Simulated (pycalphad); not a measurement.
Computed with pycalphad from the COST 507 light-alloy database (1999), at 1 atm. The data set is of 1999 and partly superseded. Diffusion is slow at the low end, where real alloys seldom reach equilibrium.

Molar enthalpy of V-8.91Zr (at.%) in equilibrium (SER reference):

```
T (K)  H (kJ/mol)        phases
-----  ----------  ------------
2400        92.01        liquid
2250        84.97        liquid
2175        81.45        liquid
2100        78.00        liquid
1950        58.62  bcc + liquid
1800        49.96  bcc + liquid
1650        43.68  bcc + liquid
1500        36.42    bcc + V2ZR
1425        33.60    bcc + V2ZR
1350        30.88    bcc + V2ZR
1200        25.69    bcc + V2ZR
1050        20.81    bcc + V2ZR
900         16.20    bcc + V2ZR
750         11.80    bcc + V2ZR
600          7.59    bcc + V2ZR
```

Cooling from 2100 K to 1500 K, across the freezing range, releases 41.6 kJ/mol, or 762 J/g. The slope is 46 J/(mol K) in the liquid and 38 J/(mol K) just below the solidus, where it includes any heat of precipitation. Liquidus 2074 K, solidus 1553 K. Changes were sought between steps of 75 K, so a narrower field can be missed.

Database names, with the compositions (at.%) that they take in these runs: V2ZR: V 67 Zr 33.
